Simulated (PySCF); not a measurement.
Gas-phase reaction: 2 GaH2Cl + 2 H ⇌ Ga2H6 + Cl2

Computed with PySCF and rigid-rotor harmonic-oscillator thermochemistry at 1 bar. † marks an energy on the PBE0/def2-TZVP geometry and frequencies; other levels use their own. MP2 freezes the core. 6-31G* has spherical d functions here. Open shells (unrestricted): H (multiplicity 2); the rest are closed-shell singlets. B3LYP is the form with VWN-RPA correlation. Ga: all electrons, no relativistic terms. GaH2Cl, Ga2H6: computed as isolated molecules; such fragments, hydroxides, amides, oligomers or adducts are transient or little studied in the gas. MP2 isn't extrapolated to the basis-set limit; its ΔH°(298 K) is -34.2 kJ in def2-SVP and -85.4 kJ in def2-TZVPP. The harmonic model lacks anharmonicity and excited electronic states, which grow with temperature; levels with a mode under 35 cm⁻¹ are left out.

```tsv
level	ΔE electronic, kJ	ΔH°(298 K), kJ	ΔS°(298 K), J/K	ΔG°(1200 K), kJ
B3LYP/6-31G*	-132	-103	-237	191
HF/6-31G*	41	71	-238	368
HF/def2-TZVP†	15	46	-239	344
MP2/def2-TZVPP†	-116	-85	-239	212
PBE0/def2-QZVP†	-149	-118	-239	180
r2SCAN/def2-TZVP†	-155	-125	-239	173
LDA/def2-TZVP†	-241	-210	-239	88
```
ΔH° is lowest at LDA/def2-TZVP† and highest at HF/6-31G*. No reference value is set beside these.
